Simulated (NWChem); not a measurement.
|  | SMILES | formula | geometry optimised at |
|---|---|---|---|
| A | [Cl][ZrH3] | ZrH3Cl | PBE0/def2-SVP |
| B | [NH2][Ge]([NH2])([F])[F] | GeN2H4F2 | PBE-D3(BJ)/def2-SVP |
| C | FC[SiH2]C | C2H7FSi | PBE-D3(BJ)/def2-SVP |
| D | [O]=[Mo]([OH])([F])=[S] | MoHSO2F | PBE0/def2-SVP |

Task: Rank by dipole moment, lowest first, as NWChem gives it at B3PW91/def2-SVP; def2 core potentials past Kr. Flexible species stand in one conformer each, which need not be the lowest.

Result: A (0.70 D), C (1.41 D), B (2.22 D), D (2.81 D)
